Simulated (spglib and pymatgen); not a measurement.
# BaS in Fm-3m

Space group Fm-3m (No. 225); a = b = c = 6.4514 Å, α = β = γ = 90.00°

```csv
atom,site,symmetry,x,y,z
Ba,4a,m-3m,0.0000,0.0000,0.0000
S,4b,m-3m,0.5000,0.5000,0.5000
```

In a 2×2×2 supercell of the conventional cell, repeated periodically, the Ba atom at (0.0000, 0.0000, 0.0000) of the first cell is replaced by Sc; no atom relaxes.

Q: Give the symmetry of the changed crystal and its independent sites.

A: Cubic, point group m-3m (order 48, from 48), Pearson symbol cP64. Sites in one of the equivalent settings:

Space group Pm-3m (No. 221); a = b = c = 12.903 Å, α = β = γ = 90.00°

```
atom  site  symmetry       x       y       z
----  ----  --------  ------  ------  ------
Sc      1a      m-3m  0.0000  0.0000  0.0000
Ba      3d    4/mm.m  0.0000  0.0000  0.5000
Ba      3c    4/mm.m  0.0000  0.5000  0.5000
Ba      1b      m-3m  0.5000  0.5000  0.5000
S       6e      4m.m  0.0000  0.0000  0.2500
S      12h     mm2..  0.0000  0.2500  0.5000
S       6f      4m.m  0.2500  0.5000  0.5000
Ba     12i      m.m2  0.0000  0.2500  0.2500
Ba     12j      m.m2  0.2500  0.2500  0.5000
S       8g       .3m  0.2500  0.2500  0.2500
```

The structure is the DFT-relaxed one (GGA, GGA+U or r2SCAN) of Materials Project entry mp-1500. Analysis: spglib and pymatgen, 0.01 Å.
